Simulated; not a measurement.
# What Sn2Ge (model cell, started as cuprite) distorts into

Wanted: the energy along a soft mode of Sn2Ge (model cell, started as cuprite) and the structure at the end.

Method: DFT LDA, scalar-relativistic, plane waves, PAW.

The structure was built from a prototype and need not be the compound's stable phase.

### 1. The starting structure

Symmetry: Pn-3m, No. 224, cubic system. Conventional cell: a = 5.876 Å, b = 5.876 Å, c = 5.876 Å, α = 90.00°, β = 90.00°, γ = 90.00°. Nearest to Ge lie 4 Sn at 2.54 Å. Nearest to Sn lie 2 Ge at 2.54 Å. Farther neighbours are not listed.

Coordinates:

```cif
data_structure
_symmetry_space_group_name_H-M 'Pn-3m:1'
_symmetry_Int_Tables_number 224
_cell_length_a 5.8755
_cell_length_b 5.8755
_cell_length_c 5.8755
_cell_angle_alpha 90.000
_cell_angle_beta 90.000
_cell_angle_gamma 90.000
_cell_volume 202.83
loop_
_atom_site_label
_atom_site_type_symbol
_atom_site_symmetry_multiplicity
_atom_site_Wyckoff_symbol
_atom_site_fract_x
_atom_site_fract_y
_atom_site_fract_z
_atom_site_occupancy
Ge1 Ge 2 a 0.00000 0.00000 0.00000 1
Sn1 Sn 4 b 0.25000 0.25000 0.25000 1
```

### 2. Response at finite wavevector

The cell comes from relaxations at this level that are not shown. Stability and thermal properties need the whole zone. Linear response on a 2×2×2 q mesh gives force constants as far as a supercell of that size would.

The input, input.yaml:

```yaml
crystal:
  lattice:
    - [5.87551948, 0.0, 0.0]
    - [0.0, 5.87551948, 0.0]
    - [0.0, 0.0, 5.87551948]
  atoms:
    - { symbol: Ge, position: [0.0, 0.0, 0.0] }
    - { symbol: Ge, position: [0.5, 0.5, 0.5] }
    - { symbol: Sn, position: [0.25, 0.25, 0.25] }
    - { symbol: Sn, position: [0.75, 0.75, 0.25] }
    - { symbol: Sn, position: [0.75, 0.25, 0.75] }
    - { symbol: Sn, position: [0.25, 0.75, 0.75] }
kpoints:
  mp_grid: { grid: [6, 6, 6] }
hamiltonian:
  xc: lda
scf:
  occupations: { method: methfessel_paxton, width: 0.2 }
output:
  eigenvalues: true
phonons:
  method: dfpt
  qmesh: [2, 2, 2]
  temperatures: { t_max: 1000, t_step: 50 }
  qpath:
    path:
      - [[0.0, 0.0, 0.0], [0.0, 0.5, 0.0], [0.5, 0.5, 0.0], [0.0, 0.0, 0.0], [0.5, 0.5, 0.5], [0.0, 0.5, 0.0]]
      - [[0.5, 0.5, 0.5], [0.5, 0.5, 0.0]]
    npoints: 10
```

Command:

```
> dft run input.yaml --threads 8 --pin off --max-ram 14336MiB --backend cpu --events-out ev --progress --plain --runs-dir out
```

Numbers of over 12 decimals in the logs are rounded to 6 here.

The program printed:

```text
Warning: phonons: the dynamical matrix that this run interpolates holds no multipole term above the dipole-dipole one, and a site of this crystal is no centre of inversion, so its interpolated transverse optical and acoustic branches and sound speeds can stay off near Gamma, and the density of states and the thermodynamics with them. What a run solves at a wave vector of phonons.qpoints, Gamma apart, where the deck admits one, is free of this, and under fd what a larger phonons.supercell samples
Engine: dft, aarch64-unknown-linux-gnu
Pseudopotentials: kind: paw
Pseudopotential: Ge, paw, valence charge 14, recommended cutoff 420 eV (normal), Ge.paw
Pseudopotential: Sn, paw, valence charge 14, recommended cutoff 420 eV (normal), Sn.paw
Functional definition: SPW92
  exchange = slater_x
  correlation = pw_c
Crystal: 6 atoms, lattice volume = 202.833 Å³
Basis set: ecut = 420 eV, 3911 PW (Γ), exchange–correlation on 80×80×80 points (8 copies of the dense FFT grid, shifted against one another)
Bands: 51, of which v1, the nominal top of the filled ones, is band 42 counted from 1 (41 counted from 0)
Symmetry: 48 space group operations
k-points: 20 of 216
Non-local potential: Ge, projectors of the file, l = 0: 2, l = 1: 2, l = 2: 3, l = 3: 1
Non-local potential: Sn, projectors of the file, l = 0: 2, l = 1: 2, l = 2: 2, l = 3: 2
PAW form: soft (Blöchl's): semilocal exchange-correlation on the pseudo side does not see the compensation charge
PAW frozen core: Ge, regenerated for the run's functional, and the local potential with it (the file was generated under x = pbe(κ = 0.804, μ = 0.219515), c = pbe(β = 0.066725))
PAW frozen core: Sn, regenerated for the run's functional, and the local potential with it (the file was generated under x = pbe(κ = 0.804, μ = 0.219515), c = pbe(β = 0.066725))
PAW one-centre angular grid: Ge, 590 points (default); XC on 64 Gauss nodes
PAW one-centre angular grid: Sn, 590 points (default); XC on 64 Gauss nodes
Initial density: superposition of atomic densities (neutral atoms: chi_scale 0, normalization atom), corrected by the library's trained network
Initial wavefunctions: pseudopotential atomic-orbital guess
Functional: x = slater, c = lda
SCF iter   1: F=—  HF=-31944.810495 eV  |F-HF|=—  |Δ(HF+E_count)|=         —  Δρ=5.28e-3  dr2=3.46e-2  ethr=1.77e-3  ⟨swp⟩=7.7  Hψ=4445  notcnv=0
preconditioner: auto → LDOS  [metal: Δε(μ)=0.083 eV  Ē_g=7.012 eV  σ=0.200 eV  W_gap=0.34  n_scr=32 (ndim 8)  ℏωp=12.8 eV  f_vac=0.012  D(μ)=3.43/eV (n_scr^D=18)  β→1.0]
SCF iter   2: F=—  HF=-31944.802613 eV  |F-HF|=—  |Δ(HF+E_count)|=   7.88e-3  S|Δr|=    0.00e0  Δρ=2.44e-3  dr2=9.16e-3  ethr=4.12e-5  ⟨swp⟩=2.0  Hψ=2041  notcnv=0
preconditioner: auto → Kerker (q_TF=auto, 2.355 Å⁻¹)  [metal: Δε(μ)=0.078 eV  Ē_g=7.015 eV  σ=0.200 eV  W_gap=0.32  n_scr=32 (ndim 8)  ℏωp=12.8 eV  f_vac=0.006  D(μ)=3.46/eV (n_scr^D=18)  β→0.5]
SCF iter   3: F=—  HF=-31944.796608 eV  |F-HF|=—  |Δ(HF+E_count)|=   6.00e-3  S|Δr|=    0.00e0  Δρ=6.52e-4  dr2=1.22e-3  ethr=1.09e-5  ⟨swp⟩=2.0  Hψ=1828  notcnv=0
SCF iter   4: F=—  HF=-31944.796375 eV  |F-HF|=—  |Δ(HF+E_count)|=   2.33e-4  S|Δr|=    0.00e0  Δρ=1.58e-4  dr2=6.88e-5  ethr=1.45e-6  ⟨swp⟩=2.0  Hψ=1163  notcnv=0
SCF iter   5: F=—  HF=-31944.796348 eV  |F-HF|=—  |Δ(HF+E_count)|=   2.74e-5  S|Δr|=    0.00e0  Δρ=5.69e-5  dr2=8.67e-6  ethr=8.20e-8  ⟨swp⟩=2.0  Hψ=1839  notcnv=0
SCF iter   6: F=—  HF=-31944.796342 eV  |F-HF|=—  |Δ(HF+E_count)|=   5.05e-6  S|Δr|=    0.00e0  Δρ=1.86e-5  dr2=7.44e-7  ethr=1.03e-8  ⟨swp⟩=2.0  Hψ=1844  notcnv=0
SCF iter   7: F=—  HF=-31944.796341 eV  |F-HF|=—  |Δ(HF+E_count)|=   1.38e-6  S|Δr|=    0.00e0  Δρ=4.85e-6  dr2=9.17e-8  ethr=8.86e-10  ⟨swp⟩=3.0  Hψ=1882  notcnv=0
SCF iter   8: F=—  HF=-31944.796341 eV  |F-HF|=—  |Δ(HF+E_count)|=   1.20e-8  S|Δr|=    0.00e0  Δρ=1.37e-6  dr2=6.05e-9  ethr=1.09e-10  ⟨swp⟩=2.6  Hψ=1782  notcnv=0
SCF iter   9: F=—  HF=-31944.796341 eV  |F-HF|=—  |Δ(HF+E_count)|=   2.87e-9  S|Δr|=    0.00e0  Δρ=3.42e-7  dr2=3.55e-10  ethr=7.20e-12  ⟨swp⟩=2.0  Hψ=1102  notcnv=0
SCF iter  10: F=—  HF=-31944.796341 eV  |F-HF|=—  |Δ(HF+E_count)|=  1.13e-10  S|Δr|=    0.00e0  Δρ=7.30e-8  dr2=1.38e-11  ethr=1.00e-12  ⟨swp⟩=1.0  Hψ=996  notcnv=0
SCF iter  11: F=-31944.796341 eV  HF=-31944.796341 eV  |F-HF|=3.64e-12  |Δ(HF+E_count)|=    0.00e0  S|Δr|=    0.00e0  Δρ=1.77e-8  dr2=7.73e-13  ethr=1.00e-12  ⟨swp⟩=12.4  Hψ=4933  notcnv=0
SCF 1 converged in 11 iterations: F = -31944.796341 eV  dr2 = 7.73e-13
  greatest PAW one-centre occupation: 0.998 electrons in one spin orbital (limit 2), on the Ge atom at site 1 (counted from 0), in its partial waves of l = 2
Initial density: read from a saved state, or passed on in memory by an earlier SCF of this step, an earlier step, the calling program or the single point that the run made first
iter 1 solved again at ethr=1.74e-7 eV; its pass at ethr=3.10e-3 eV (dr2=1.47e-4 eV) is discarded
SCF iter   1: F=—  HF=-31944.796344 eV  |F-HF|=—  |Δ(HF+E_count)|=         —  Δρ=6.05e-7  dr2=7.99e-10  ethr=1.74e-7  ⟨swp⟩=3.9  Hψ=6994  notcnv=0
eigensolver tolerance schedule: the retry pair's looser diagonalisation over-reported the residual by 183352.30 of it (diagonalisation noise at an unbounded share of the residual, at the tolerance the schedule requests for it); recorded, not acted on — ethr = c·dr2/N_el stays at c = 1.0e-1
preconditioner: auto → Kerker (q_TF=auto, 2.355 Å⁻¹)  [metal: Δε(μ)=0.078 eV  Ē_g=7.015 eV  σ=0.200 eV  W_gap=0.32  n_scr=32 (ndim 8)  ℏωp=12.8 eV  f_vac=0.005  D(μ)=3.44/eV (n_scr^D=18)]
SCF iter   2: F=—  HF=-31944.796341 eV  |F-HF|=—  |Δ(HF+E_count)|=   2.89e-6  S|Δr|=    0.00e0  Δρ=4.56e-7  dr2=3.98e-10  ethr=1.00e-12  ⟨swp⟩=4.2  Hψ=2989  notcnv=0
SCF iter   3: F=—  HF=-31944.796341 eV  |F-HF|=—  |Δ(HF+E_count)|=  3.71e-10  S|Δr|=    0.00e0  Δρ=2.38e-7  dr2=1.23e-10  ethr=1.00e-12  ⟨swp⟩=2.0  Hψ=1242  notcnv=0
SCF iter   4: F=—  HF=-31944.796341 eV  |F-HF|=—  |Δ(HF+E_count)|=  1.09e-10  S|Δr|=    0.00e0  Δρ=1.23e-7  dr2=3.59e-11  ethr=1.00e-12  ⟨swp⟩=1.0  Hψ=1020  notcnv=0
SCF iter   5: F=—  HF=-31944.796341 eV  |F-HF|=—  |Δ(HF+E_count)|=  1.09e-11  S|Δr|=    0.00e0  Δρ=9.82e-8  dr2=2.08e-11  ethr=1.00e-12  ⟨swp⟩=1.0  Hψ=1020  notcnv=0
SCF iter   6: F=-31944.796341 eV  HF=-31944.796341 eV  |F-HF|=1.46e-11  |Δ(HF+E_count)|=  1.09e-11  S|Δr|=    0.00e0  Δρ=6.30e-8  dr2=8.50e-12  ethr=1.00e-12  ⟨swp⟩=4.3  Hψ=3257  notcnv=0
SCF 2 converged in 6 iterations: F = -31944.796341 eV  dr2 = 8.50e-12
phonons: the bands overlap, so this run is a metal and interpolates without the dipole-dipole term. If the crystal is really an insulator or semiconductor, its LO-TO splitting is missing
NSCF: frozen V_eff on 20 k-points
NSCF: frozen V_eff on 68 k-points
DFPT response loops at q = (0, 0, 0) (fractional): preconditioner auto → Kerker (q_TF=auto, 2.355 Å⁻¹) (partly filled bands, converged f_vac=0.005); β = 1.00, the filter's whole step (`scf.mixing.beta` (0.50) is not read by the response loops under this deck's `scf.mixing.preconditioner`; to damp them name `kerker` or `kerker_dos`, under which they read `scf.mixing.beta`, and type it under 1.00, their step now; both keys bind the ground state too); Broyden in place of MSR1
NSCF: frozen V_eff on 224 k-points
DFPT response loops at q = (0, 0, -0.5) (fractional): mixed as the last ones told, above
NSCF: frozen V_eff on 224 k-points
DFPT response loops at q = (0, -0.5, -0.5) (fractional): mixed as the last ones told, above
NSCF: frozen V_eff on 136 k-points
DFPT response loops at q = (-0.5, -0.5, -0.5) (fractional): mixed as the last ones told, above
SCF converged after 11 iterations
Stability not checked: this state was not tested for a lower state beside it, because cold or Methfessel-Paxton smearing, or corrected tetrahedra, fill the levels in a way that the test cannot read (fill_not_monotonic; see scf.lower_state_search)
Free energy (F): -31944.796341 eV
Harris-Foulkes:  -31944.796341 eV  (|F-HF|=3.64e-12)
Internal energy: -31944.798334 eV  (E = F + TS)
E sigma→0 (E₀):  -31944.796839 eV
Entropy (-TS):   0.001993 eV (0.332 meV/atom)
Fermi energy:    6.352241 eV
--- Per-component energies (eV) ---
  E_band       = -939.088943
  E_kinetic    = 970.487407
  E_local      = -10338.623102  (includes V_loc(G=0)·N_el)
  E_nonlocal   = 727.397703
  E_hartree    = 5131.422977
  E_xc         = -1663.574410
  E_vxc        = -520.309354  (∫ρ·V_xc dr)
  E_paw        = -19854.162525  (= ΣΔE_a)
  E_vpaw       = -2040.888170  (= ΣTr[D̂ρ^β])
  E_aug_tail   = 0.000705  (compensation charges beyond the density's cutoff)
  E_ewald      = -6923.263336
  E_core_change = 5.516245  (= ΣΔE_core)
  E_smearing   = 0.001993  (= −TS)
  E_closure    = -0.000000  (closes the sum)
  Σ components = -31944.796341   (vs F -31944.796341, Δ=0.00e0)
--- Band table (eV; the first three rows and the last of 20) ---
  k-point 0: bands = [... 38 lower, 3.3862, 4.3290, 4.3290, 7.3759, 7.3759, 7.3759, 7.9379, 7.9379, ... 5 higher]
  k-point 1: bands = [... 38 lower, 4.4491, 4.4651, 4.6021, 6.9427, 6.9445, 6.9445, 7.9451, 8.1760, ... 5 higher]
  k-point 2: bands = [... 38 lower, 4.8051, 5.3192, 5.6480, 6.1354, 6.7092, 6.7092, 7.5279, 7.6582, ... 5 higher]
  k-point 19: bands = [... 38 lower, 4.6530, 6.2191, 6.2191, 6.2191, 8.4217, 8.4217, 8.4878, 8.4878, ... 5 higher]
--- Phonons (Γ-DFPT): 2 representative perturbations + reference (Σ response iterations 6) ---
  ASR residual: 4.185e-5 → 0.000e0 eV/Å²; symmetrization residual: 4.081e-6 eV/Å²
  ASR residual per site (eV/Å²): 2.64e-7 2.64e-7 4.18e-5 4.18e-5 4.18e-5 4.18e-5
  Γ frequencies (cm⁻¹): -85.07 -85.07 -85.07 -79.39 -79.39 -77.62 -77.62 -77.62 0.00 0.00 0.00 161.82 161.82 161.82 178.05 253.08 253.08 253.08
--- Phonons (arbitrary-q DFPT): 4 irreducible q on the 2×2×2 mesh ---
  q = [0.0000, 0.0000, 0.0000] (star 1, of the zone-centre solve; hermiticity 1.13e-6, symmetrization 7.73e-12): -85.07 -85.07 -85.07 -79.39 -79.39 -77.62 -77.62 -77.62 -0.00 0.00 0.00 161.82 161.82 161.82 178.05 253.08 253.08 253.08
  q = [0.0000, 0.0000, -0.5000] (star 3, 4 solved perturbations in 284 linear systems a pass and spin channel, the states on 112 of 216 k-point pairs; hermiticity 1.45e-6, symmetrization 2.10e-9): -89.53 -89.53 -80.21 -80.21 -76.99 -76.99 -62.12 -62.12 -33.25 -33.25 88.72 88.72 153.81 153.81 230.13 230.13 256.16 256.16
  q = [0.0000, -0.5000, -0.5000] (star 3, 4 solved perturbations in 284 linear systems a pass and spin channel, the states on 112 of 216 k-point pairs; hermiticity 2.30e-6, symmetrization 2.17e-9): -88.54 -88.54 -82.36 -82.36 -67.69 -67.69 -62.59 -62.59 -31.65 -31.65 86.11 86.11 150.79 150.79 226.33 226.33 250.82 250.82
  q = [-0.5000, -0.5000, -0.5000] (star 1, 2 solved perturbations in 108 linear systems a pass and spin channel, the states on 68 of 216 k-point pairs; hermiticity 4.27e-7, symmetrization 1.38e-9): -103.32 -103.32 -103.32 -65.31 -65.31 -65.31 -58.53 -58.53 -30.76 -30.76 -30.76 165.14 165.14 165.14 175.45 250.40 250.40 250.40
  sum rule: each row above includes the acoustic sum rule's correction from the zone centre's row sums; it moved no ω² by more than (0.38 cm⁻¹)²
  mesh force constants: q→R imaginary residual 2.77e-17; ASR residual 4.185e-5 → 0.000e0 eV/Å²; symmetrization residual 6.217e-15 eV/Å²
  interpolated dispersion: 62 rows × 18 modes
  density of states and harmonic sums: on the 12×12×12 q-mesh, interpolated from the force constants of a 2×2×2 supercell (no non-analytic term)
  largest difference from the sums on the solved wave vectors: F 7.07e-2 eV, S 9.06e-5 and C_V 2.13e-5 eV/K
  zero-point energy: 0.089249 eV/cell   skipped modes (ω ≤ 0): 846, of them read as no rigid motion or as one in doubt: 843 (1.002e1 modes/cell left out, lowest -103.32 cm⁻¹)   left out of the sums: 5.57e-1 of the cell's modes: C_V's classical limit lies that fraction below 3 k_B per atom; for a crystal, a wire or a layer, F and S can be off by more, and a phonons.interpolated_qmesh denser along its periods is the remedy for the sampling
```

Elapsed: 2.5 min, on 8 threads of Arm Neoverse V2, shared host; peak memory 3.1 GiB.

This step gave:

```yaml
volume_per_atom: 33.81 Å³
gap_on_the_k_mesh: 0 eV
sum_rule_residual_before_enforcement: 4.18e-5 eV/Å²
lowest_frequency_on_the_path: -103.3 cm⁻¹
point_group: m-3m
highest_frequency_on_the_path_or_at_a_solved_wavevector: 256.2 cm⁻¹
highest_optical_mode_at_the_zone_centre_no_lo_to_term: 253.1 cm⁻¹
lowest_optical_zone_centre_mode: -85.07 cm⁻¹
lowest_mode_on_the_q_mesh_acoustic_modes_at_gamma_apart: -103.3 cm⁻¹
```

Frequencies (cm⁻¹) solved at each irreducible wavevector; negative means imaginary. Frequencies by wavevector, by row:

```tsv
q in reciprocal lattice units	star	mode 1	mode 2	mode 3	mode 4	mode 16	mode 17	mode 18
0 0 0	1	-85.1	-85.1	-85.1	-79.4	253.1	253.1	253.1
0 0 -0.5	3	-89.5	-89.5	-80.2	-80.2	230.1	256.2	256.2
0 -0.5 -0.5	3	-88.5	-88.5	-82.4	-82.4	226.3	250.8	250.8
-0.5 -0.5 -0.5	1	-103.3	-103.3	-103.3	-65.3	250.4	250.4	250.4
```

Interpolated from a 2×2×2 q mesh. The phonon branches at the labelled points (cm⁻¹):

```tsv
point	branch 1	branch 2	branch 3	branch 4	branch 15	branch 16	branch 17	branch 18
Γ	-85	-85	-85	-79	178	253	253	253
halfway	-88	-84	-81	-81	204	247	255	255
X	-90	-90	-80	-80	230	230	256	256
halfway	-88	-88	-84	-84	228	228	254	254
M	-88	-88	-82	-82	226	226	251	251
halfway	-86	-86	-85	-85	210	244	253	255
Γ	-85	-85	-85	-79	178	253	253	253
halfway	-93	-93	-78	-77	209	243	253	253
R	-103	-103	-103	-65	176	250	250	250
halfway	-97	-94	-83	-78	211	240	252	252
X	-90	-90	-80	-80	230	230	256	256
jump to R	-103	-103	-103	-65	176	250	250	250
halfway	-98	-98	-92	-72	202	244	251	251
M	-88	-88	-82	-82	226	226	251	251
```

Symmetry leaves 4 wavevectors to solve. The lowest mode among them, the acoustic zeros apart, lies at q = (-0.5, -0.5, -0.5) and is imaginary, 103.3i cm⁻¹, so the energy falls along it.

### 3. The mode frozen in, largest atomic shift 0 Å

The mode followed lies at q = (-0.5, -0.5, -0.5) with frequency 103.3i cm⁻¹ and is 3-fold degenerate, the softest among the wavevectors solved. At small amplitude the distorted cell has space group no. 166 by a symmetry search on the positions. The undistorted cell that holds it gives the zero of energy on the same k mesh.

System of this step: Sn2Ge (model cell, started as cuprite). Symmetry: Pn-3m, No. 224, cubic system. The conventional cell has a = 5.876 Å, b = 5.876 Å, c = 5.876 Å, α = 90.00°, β = 90.00°, γ = 90.00°. Ge has 4 Sn at 2.54 Å nearest. Sn has 2 Ge at 2.54 Å nearest. Farther neighbours are not listed.

The input, input.yaml:

```yaml
crystal:
  lattice:
    - [5.87551948, 5.87551948, 0.0]
    - [5.87551948, 0.0, 5.87551948]
    - [5.87551948, 0.0, -5.87551948]
  atoms:
    - { symbol: Ge, position: [0.0, 0.0, 0.0] }
    - { symbol: Ge, position: [0.0, 0.5, 0.5] }
    - { symbol: Ge, position: [0.5, 0.25, 0.75] }
    - { symbol: Ge, position: [0.5, 0.75, 0.25] }
    - { symbol: Sn, position: [0.25, 0.125, 0.875] }
    - { symbol: Sn, position: [0.25, 0.625, 0.375] }
    - { symbol: Sn, position: [0.75, 0.125, 0.875] }
    - { symbol: Sn, position: [0.75, 0.625, 0.375] }
    - { symbol: Sn, position: [0.25, 0.625, 0.875] }
    - { symbol: Sn, position: [0.25, 0.125, 0.375] }
    - { symbol: Sn, position: [0.75, 0.125, 0.375] }
    - { symbol: Sn, position: [0.75, 0.625, 0.875] }
kpoints:
  mp_grid: { grid: [6, 6, 6] }
hamiltonian:
  xc: lda
scf:
  occupations: { method: methfessel_paxton, width: 0.2 }
output:
  forces: true
  stress: true
  eigenvalues: true
```

The program printed:

```text
[...]
Crystal: 12 atoms, lattice volume = 405.666 Å³
Basis set: ecut = 420 eV, 7823 PW (Γ)
Bands: 101, of which v1, the nominal top of the filled ones, is band 84 counted from 1 (83 counted from 0)
Symmetry: 96 space group operations
[...]
k-points: 16 of 216
[...]
k-point 0: bands = [... 80 lower, 6.2228, 6.2228, 6.2228, 7.3756, 7.3756, 7.3756, 7.9438, 7.9438, ... 13 higher]
  k-point 1: bands = [... 80 lower, 6.1153, 6.1153, 6.5541, 6.8799, 6.8799, 7.4510, 7.6309, 7.9053, ... 13 higher]
  k-point 2: bands = [... 80 lower, 5.8143, 5.8143, 6.4041, 6.4672, 6.4672, 6.5091, 7.2290, 7.2290, ... 13 higher]
  k-point 15: bands = [... 80 lower, 5.4446, 5.4446, 5.8221, 5.8221, 6.1977, 6.1977, 6.8564, 6.8564, ... 13 higher]
[key lines of the parts left out:]
SCF converged after 8 iterations
Free energy (F): -63889.554260 eV
Fermi energy:    6.426549 eV
P = ⅓ Tr σ = 0.1840 GPa (1.840 kbar)
```

Run time: 5.1 s. Hardware: 8 threads; peak memory 2 GiB.

Numbers from this step:

```yaml
pressure: 0.1840 GPa
energy_from_the_undistorted_cell: 0 meV/atom
```

The run ends at a pressure of 0.18 GPa.

### 4. The mode frozen in, largest atomic shift 0.6 Å

The atoms are moved along the unstable eigenvector, the largest shift by 0.6 Å, with the cell fixed.

The input, input.yaml:

```yaml
crystal:
  lattice:
    - [5.87551948, 5.87551948, 0.0]
    - [5.87551948, 0.0, 5.87551948]
    - [5.87551948, 0.0, -5.87551948]
  atoms:
    - { symbol: Ge, position: [-0.0410326947, 0.0205163474, -0.0205163474] }
    - { symbol: Ge, position: [0.0410326947, 0.4794836526, 0.5205163474] }
    - { symbol: Ge, position: [0.4589673053, 0.2705163474, 0.7294836526] }
    - { symbol: Ge, position: [0.5410326947, 0.7294836526, 0.2705163474] }
    - { symbol: Sn, position: [0.2818769244, 0.0791853244, 0.9208146756] }
    - { symbol: Sn, position: [0.2181230756, 0.6708146756, 0.3291853244] }
    - { symbol: Sn, position: [0.7221244977, 0.1389377512, 0.8610622488] }
    - { symbol: Sn, position: [0.7778755023, 0.6110622488, 0.3889377512] }
    - { symbol: Sn, position: [0.2818769244, 0.6389377512, 0.9208146756] }
    - { symbol: Sn, position: [0.2181230756, 0.1110622488, 0.3291853244] }
    - { symbol: Sn, position: [0.8416293511, 0.0791853244, 0.3610622488] }
    - { symbol: Sn, position: [0.6583706489, 0.6708146756, 0.8889377512] }
kpoints:
  mp_grid: { grid: [6, 6, 6] }
hamiltonian:
  xc: lda
scf:
  occupations: { method: methfessel_paxton, width: 0.2 }
output:
  forces: true
  stress: true
  eigenvalues: true
```

The program printed:

```text
[...]
Crystal: 12 atoms, lattice volume = 405.666 Å³
Basis set: ecut = 420 eV, 7823 PW (Γ)
Bands: 101, of which v1, the nominal top of the filled ones, is band 84 counted from 1 (83 counted from 0)
Symmetry: 12 space group operations
[...]
k-points: 32 of 216
[...]
k-point 0: bands = [... 80 lower, 6.1300, 6.4724, 6.4724, 6.6416, 6.8696, 7.1383, 7.1383, 7.7191, ... 13 higher]
  k-point 1: bands = [... 80 lower, 6.1600, 6.1954, 6.2959, 6.5946, 6.7926, 7.1242, 7.2153, 7.5132, ... 13 higher]
  k-point 2: bands = [... 80 lower, 5.7296, 5.8518, 6.2565, 6.2790, 6.6983, 7.0867, 7.1021, 7.1791, ... 13 higher]
  k-point 31: bands = [... 80 lower, 5.7174, 5.7174, 5.7333, 5.7333, 6.0425, 6.6728, 6.6728, 6.9189, ... 13 higher]
[key lines of the parts left out:]
SCF converged after 8 iterations
Free energy (F): -63892.691943 eV
Fermi energy:    6.324150 eV
P = ⅓ Tr σ = -2.1991 GPa (-21.991 kbar)
```

Elapsed: 11 s, on 8 threads; peak memory 2.3 GiB; 83 s of CPU time.

This step gave:

```yaml
pressure: -2.199 GPa
energy_from_the_undistorted_cell: -261.3 meV/atom
```

The energy, extrapolated to zero smearing, is -261.33 meV/atom against the undistorted cell.

The run ends at a pressure of -2.20 GPa, with forces up to 1.8 eV/Å.

[end of part 1 of 2]

[Logs are printed without paths, hosts, clocks, repeated set-up lines and the standing remarks that a program may print on its own settings, such as how far it seeks lower states.]

[Hosts, paths, dates, database ids (printed as entryN), source tags and the programs' standing remarks are cut or masked in the printed files.]
